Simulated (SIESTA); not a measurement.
# SIESTA run on Nb₃Cr (Fm-3m, 4 atoms in the cell): self-consistent single point

Level of theory: LDA PW92, numerical atomic orbitals TZP, PseudoDojo LDA standard norm-conserving potentials (rewritten from UPF to PSML) (SIESTA).

Input as run:

```
SystemName  Nb3Cr
SystemLabel siesta

NumberOfAtoms                4
NumberOfSpecies              2
%block ChemicalSpeciesLabel
  1 24 Cr
  2 41 Nb
%endblock ChemicalSpeciesLabel
LatticeConstant              1.0 Bohr
%block LatticeVectors
     0.000000000    6.592738554    6.592738554
     6.592738554    0.000000000    6.592738554
     6.592738554    6.592738554    0.000000000
%endblock LatticeVectors
AtomicCoordinatesFormat      Fractional
%block AtomicCoordinatesAndAtomicSpecies
     0.000000000    0.000000000    0.000000000  1
     0.500000000    0.500000000    0.500000000  2
     0.250000000    0.250000000    0.250000000  2
     0.750000000    0.750000000    0.750000000  2
%endblock AtomicCoordinatesAndAtomicSpecies

XC.functional                LDA
XC.authors                   PW92
PAO.BasisSize                TZP
PAO.EnergyShift              0.005 Ry
MeshCutoff                   400 Ry
%block kgrid.MonkhorstPack
    5   0   0  0.0
    0   5   0  0.0
    0   0   5  0.0
%endblock kgrid.MonkhorstPack
OccupationFunction           FD
ElectronicTemperature        0.136 eV
Spin                         polarized
%block DM.InitSpin
  1 +3.00
  2 +0.00
  3 +0.00
  4 +0.00
%endblock DM.InitSpin

MaxSCFIterations             150
SCF.Mixer.Method             Broyden
SCF.Mixer.Weight             0.1
SCF.Mixer.History            8
SCF.DM.Tolerance             1.0E-04
Diag.ParallelOverK           true
WriteForces                  true
Charge.Mulliken              end
```

Log, with long lists cut:

```
reinit: Reading from file input.fdf

reinit: System Name: Nb3Cr
reinit: System Label: siesta

NOTE on units for spin output:
{S} is the spin magnetic moment, in units of the Bohr magneton,
assuming a g-factor for the electron spin of exactly 2.
The spin magnetic moment is then numerically equal to the charge inbalance,
in units of electrons, between the spin-up and -down channels.

coor:   Atomic-coordinates input format  =     Fractional

siesta: Atomic coordinates (Bohr) and species
siesta:      0.00000   0.00000   0.00000  1        1
siesta:      6.59274   6.59274   6.59274  2        2
siesta:      3.29637   3.29637   3.29637  2        3
siesta:      9.88911   9.88911   9.88911  2        4

siesta: System type = bulk

initatomlists: Number of atoms, orbitals, and projectors:      4   100    72

siesta: ******************** Simulation parameters ****************************
redata: Spin configuration                          = collinear
redata: Time-Reversal Symmetry                      = T
redata: Number of Atomic Species                    =        2
redata: Mesh Cutoff                                 =   400.0000 Ry
redata: Net charge of the system                    =     0.0000 |e|
redata: Min. number of SCF Iter                     =        0
redata: Max. number of SCF Iter                     =      150
redata: SCF convergence failure will abort job
redata: SCF mix quantity                            = Hamiltonian
redata: Mix DM or H after convergence               =   F
redata: Recompute H after scf cycle                 =   F
redata: Mix DM in first SCF step                    =   T
redata: No kicks to SCF
redata: DM Mixing Weight for Kicks                  =     0.5000
redata: Require Harris convergence for SCF          =   F
redata: Harris energy tolerance for SCF             =     0.000100 eV
redata: Require DM convergence for SCF              =   T
   [... lines left out ...]
diag: Used triangular part                          = Lower
diag: Absolute tolerance                            =  0.100E-15
diag: Orthogonalization factor                      =  0.100E-05
diag: Memory factor                                 =  1.0000

superc: Internal auxiliary supercell:     5 x     5 x     5  =     125
superc: Number of atoms, orbitals, and projectors:    500  12500   9000

                        Single-point calculation

superc: Internal auxiliary supercell:     5 x     5 x     5  =     125
superc: Number of atoms, orbitals, and projectors:    500  12500   9000

outcell: Unit cell vectors (Ang):
        0.000000    3.488727    3.488727
        3.488727    0.000000    3.488727
        3.488727    3.488727    0.000000

outcell: Cell vector modules (Ang)   :    4.933805    4.933805    4.933805
outcell: Cell angles (23,13,12) (deg):     60.0000     60.0000     60.0000
outcell: Cell volume (Ang**3)        :     84.9241
new_DM -- step:     1
Initializing Density Matrix...

Attempting to read DM from file... Failed...
DM filled with atomic data (user-defined):

InitMesh: MESH = 50 x 50 x 50 = 125000
InitMesh: Mesh cutoff (required, used) =   400.000   425.764 Ry

stepf: Fermi-Dirac step function
        iscf     Eharris(eV)        E_KS(eV)     FreeEng(eV)     dDmax    Ef(eV) dHmax(eV)
   scf:    1    -7340.948867    -7453.128080    -7453.397837  0.499920 -3.267232 45.818428
     spin moment: {S} , |S| = {        0.0        0.0    1.09727 }     1.09727
   scf:    2    -7453.640361    -7493.817111    -7494.200887  0.395741 -3.905904 10.040403
     spin moment: {S} , |S| = {        0.0        0.0    1.40944 }     1.40944
   scf:    3    -7494.872272    -7500.195035    -7500.535703  0.190231 -3.919102  9.784143
     spin moment: {S} , |S| = {        0.0        0.0    1.64400 }     1.64400
   scf:    4    -7415.296891    -7477.111344    -7477.572380  0.209353 -4.984656 30.063674
     spin moment: {S} , |S| = {        0.0        0.0    1.55897 }     1.55897
   scf:    5    -7427.754639    -7490.445496    -7490.776044  0.312851 -4.564079 21.932835
     spin moment: {S} , |S| = {        0.0        0.0    1.58715 }     1.58715
   scf:    6    -7500.576846    -7504.021541    -7504.449741  0.185446 -4.851703  3.133981
   [... lines left out ...]
   scf:   18    -7504.318486    -7504.318133    -7504.731599  0.000702 -4.836130  0.027006
     spin moment: {S} , |S| = {        0.0        0.0    1.84344 }     1.84344
   scf:   19    -7504.321756    -7504.319530    -7504.731949  0.006806 -4.828757  0.028934
     spin moment: {S} , |S| = {        0.0        0.0    1.91192 }     1.91192
   scf:   20    -7504.319933    -7504.319742    -7504.731982  0.000272 -4.827790  0.001109
     spin moment: {S} , |S| = {        0.0        0.0    1.91794 }     1.91794
   scf:   21    -7504.319762    -7504.319752    -7504.731982  0.000042 -4.827734  0.001353
     spin moment: {S} , |S| = {        0.0        0.0    1.91889 }     1.91889
   scf:   22    -7504.319756    -7504.319754    -7504.731982  0.000062 -4.827752  0.001009
     spin moment: {S} , |S| = {        0.0        0.0    1.91887 }     1.91887
   scf:   23    -7504.319764    -7504.319759    -7504.731983  0.000018 -4.827750  0.000920
     spin moment: {S} , |S| = {        0.0        0.0    1.91910 }     1.91910
SCF Convergence by DM+H criterion
max |DM_out - DM_in|         :     0.0000177808
max |H_out - H_in|      (eV) :     0.0009204807
SCF cycle converged after 23 iterations

Using DM_out to compute the final energy and forces

siesta: E_KS(eV) =            -7504.3198

siesta: E_KS - E_eggbox =     -7504.3198

siesta: Atomic forces (eV/Ang):
     1    0.000000   -0.000000   -0.000000
     2   -0.000000   -0.000000    0.000000
     3   -0.000000   -0.000000    0.000000
     4   -0.000000    0.000000    0.000000
   Tot   -0.000000   -0.000000    0.000000
   Max    0.000000
   Res    0.000000    sqrt( Sum f_i^2 / 3N )
   Max    0.000000    constrained

Stress tensor Voigt[x,y,z,yz,xz,xy] (kbar):      317.54      317.54      317.54       -0.00       -0.00       -0.00
(Free)E + p*V (eV/cell)    -7521.5634
Target enthalpy (eV/cell)    -7504.7320

siesta: Program's energy decomposition (eV):
siesta: Ebs     =     -1568.763122
siesta: Eions   =     11904.219711
siesta: Ena     =      2749.044131
siesta: Ekin    =      2494.678058
siesta: Enl     =       449.351457
siesta: Eso     =         0.000000
siesta: Edftu   =         0.000000
siesta: DEna    =       106.406241
siesta: DUscf   =         4.615312
siesta: DUext   =         0.000000
siesta: Ex      =     -1276.270159
siesta: Ec      =      -127.925087
siesta: Exc     =     -1404.195246
siesta: Eharris =     -7504.319764
siesta: Etot    =     -7504.319759
siesta: FreeEng =     -7504.731983

siesta: Stress tensor (static) (eV/Ang**3):
siesta:     0.198193   -0.000000   -0.000000
siesta:    -0.000000    0.198193   -0.000000
siesta:    -0.000000   -0.000000    0.198193

siesta: Cell volume =         84.924100 Ang**3

siesta: Pressure (static):
siesta:                Solid            Molecule  Units
siesta:          -0.00215860         -0.00215860  Ry/Bohr**3
siesta:          -0.19819317         -0.19819317  eV/Ang**3
siesta:        -317.54046363       -317.54046363  kBar

mulliken: Atomic and Orbital Populations:

mulliken: Spin UP

Species: Cr
Atom  Qatom  Qorb
               3s      4s      4s      4s      3py     3pz     3px     4py
   [... lines left out ...]

              0.025

Species: Nb
Atom  Qatom  Qorb
               4s      5s      5s      5s      4py     4pz     4px     5py
               5pz     5px     4dxy    4dyz    4dz2    4dxz    4dx2-y2 4dxy
               4dyz    4dz2    4dxz    4dx2-y2 4dxy    4dyz    4dz2    4dxz
               4dx2-y2
   2  6.438   0.922   0.104   0.023   0.220   0.967   0.967   0.967   0.123
              0.123   0.123   0.312   0.312   0.268   0.312   0.268   0.004

              0.004   0.012   0.004   0.012   0.118   0.118   0.018   0.118

              0.018
   3  6.770   0.926   0.112  -0.052   0.304   0.971   0.971   0.971   0.161
              0.161   0.161   0.378   0.378   0.344   0.378   0.344   0.003

              0.003   0.005   0.003   0.005   0.055   0.055   0.038   0.055

              0.038
   4  6.770   0.926   0.112  -0.052   0.304   0.971   0.971   0.971   0.161
              0.161   0.161   0.378   0.378   0.344   0.378   0.344   0.003

              0.003   0.005   0.003   0.005   0.055   0.055   0.038   0.055

              0.038

mulliken: Qtot =       25.540

Mulliken Atomic Populations:
Atom #   charge [q] valence [e]      Sz [e]  Species
     1    -0.024671   14.024671    2.898528  Cr
     2     0.223629   12.776371   -0.098707  Nb
     3    -0.099479   13.099479   -0.440363  Nb
     4    -0.099479   13.099479   -0.440363  Nb
 Total     0.000000                1.919096
```

The run converged in 23 iterations.

The starting cell was generated: these elements placed on a structure prototype, without a prior relaxation; it need not be a known phase or ordering of this composition. The magnetic order is the one reached from the typed start; others were not searched systematically. Values carry the incompleteness of an atom-centred basis. With a pressure of about -32 GPa the cell is away from its equilibrium volume at this level.

Cost on one core of a shared machine: roughly 6 min.
